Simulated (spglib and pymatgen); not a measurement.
CePt4Rh in P-6m2

Space group P-6m2 (No. 187); a = b = 5.370 Å, c = 4.436 Å, α = β = 90.00°, γ = 120.00°

```
atom  site  symmetry       x       y       z
----  ----  --------  ------  ------  ------
Ce      1a      -6m2  0.0000  0.0000  0.0000
Rh      1c      -6m2  0.3333  0.6667  0.0000
Pt      1e      -6m2  0.6667  0.3333  0.0000
Pt      3k       mm2  0.0013  0.5007  0.5000
```

In a 2×2×2 supercell of the conventional cell, repeated periodically, the Pt atom at (0.6667, 0.3333, 0.0000) of the first cell is replaced by Sc; no atom relaxes.

Task: Give the symmetry of the changed crystal and its independent sites.

Result: Hexagonal, point group -6m2 (order 12, from 12), Pearson symbol hP48. Sites in one of the equivalent settings:

Space group P-6m2 (No. 187); a = b = 10.740 Å, c = 8.872 Å, α = β = 90.00°, γ = 120.00°

| atom | site | symmetry | x | y | z |
|---|---|---|---|---|---|
| Ce | 3j | mm2 | 0.1667 | 0.3333 | 0.0000 |
| Ce | 3k | mm2 | 0.1667 | 0.3333 | 0.5000 |
| Ce | 1e | -6m2 | 0.6667 | 0.3333 | 0.0000 |
| Ce | 1f | -6m2 | 0.6667 | 0.3333 | 0.5000 |
| Rh | 3j | mm2 | 0.3333 | 0.1667 | 0.0000 |
| Rh | 3k | mm2 | 0.3333 | 0.1667 | 0.5000 |
| Rh | 1c | -6m2 | 0.3333 | 0.6667 | 0.0000 |
| Rh | 1d | -6m2 | 0.3333 | 0.6667 | 0.5000 |
| Sc | 1a | -6m2 | 0.0000 | 0.0000 | 0.0000 |
| Pt | 1b | -6m2 | 0.0000 | 0.0000 | 0.5000 |
| Pt | 3j | mm2 | 0.0000 | 0.5000 | 0.0000 |
| Pt | 3k | mm2 | 0.5000 | 0.5000 | 0.5000 |
| Pt | 12o | 1 | 0.4163 | 0.0837 | 0.2500 |
| Pt | 6n | .m. | 0.1673 | 0.0837 | 0.2500 |
| Pt | 6n | .m. | 0.1673 | 0.5837 | 0.2500 |

Structure: Materials Project mp-1226629, relaxed with DFT. Worked out with spglib and pymatgen to 0.01 Å.
